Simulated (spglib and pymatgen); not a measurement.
**Ga2NiO4 structure problem**

An unreduced description of a crystal follows.

```
Ga2NiO4
1.0
    0.00000     5.91440    -8.26410
    8.68542    -2.95720    -4.13205
   -2.89514     2.95720    -4.13205
Ga Ni O
4 2 8
Direct
  0.14584   0.68699   0.45321
  0.27815   0.30468   0.30628
  0.14584   0.18699   0.95321
  0.01353   0.06930   0.60014
  0.64584   0.68699   0.95321
  0.14584   0.68699   0.95321
  0.89291   0.43220   0.68884
  0.40964   0.43824   0.17686
  0.92379   0.91676   0.14252
  0.88204   0.93574   0.72956
  0.39877   0.94178   0.21758
  0.41214   0.93574   0.66936
  0.87954   0.43824   0.23706
  0.36789   0.45722   0.76390
```

Problem. Reduce this cell to its standard setting and name the space group.

Solution. Orthorhombic, point group mmm, Pearson symbol oI28; the primitive cell holds 14 atoms. Sites, in one of the equivalent choices of origin:

Space group Imma (No. 74); a = 5.790 Å, b = 5.914 Å, c = 8.264 Å, α = β = γ = 90.00°

```csv
atom,site,symmetry,x,y,z
Ga,4e,mm2,0.0000,0.2500,0.1323
Ga,4b,2/m..,0.0000,0.0000,0.5000
Ni,4d,.2/m.,0.2500,0.2500,0.7500
O,8h,m..,0.0000,0.0077,0.7375
O,8i,.m.,0.2349,0.2500,0.5012
```

Structure: Materials Project mp-35236, relaxed with DFT. Worked out with spglib and pymatgen to 0.01 Å.
